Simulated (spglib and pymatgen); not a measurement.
Simulated powder pattern, Co Kα, λ = 1.79026 Å (kinematic, ideal powder, no thermal factors, no anomalous dispersion; the 14 strongest lines at most, above 1 %, up to 2θ = 90°):

```csv
2θ (°),I/Imax (%)
32.81,100
34.60,86
37.51,22
38.97,21
40.83,16
55.20,27
55.33,16
56.64,26
60.04,12
64.72,12
65.62,15
65.82,11
68.21,12
71.39,11
```

Question: To which candidate does the pattern belong?
A) LaNbO4, I4₁/a, origin choice 1 (No. 88), a = b = 5.4203 Å, c = 11.6058 Å, α = β = γ = 90.00°
B) LiNbO3, R-3c, hexagonal axes (No. 167), a = b = 5.2694 Å, c = 13.9031 Å, α = β = 90.00°, γ = 120.00°
C) NbNO, P2₁/c (No. 14), a = 5.0254 Å, b = 5.0841 Å, c = 5.2446 Å, α = γ = 90.00°, β = 99.62°
D) GdNbO4, C2/c (No. 15), a = 7.1639 Å, b = 11.1358 Å, c = 5.1472 Å, α = γ = 90.00°, β = 131.49°

Answer: D, GdNbO4, C2/c (No. 15), a = 7.1639 Å, b = 11.1358 Å, c = 5.1472 Å, α = γ = 90.00°, β = 131.49°

Other candidates: LiNbO3, DFT-relaxed, Materials Project mp-552588; LaNbO4, DFT-relaxed, Materials Project mp-5295; NbNO, DFT-relaxed, Materials Project mp-7596.

Coordinates from mp-19721 of the Materials Project (computed, not measured). By spglib and pymatgen, symprec 0.01 Å.
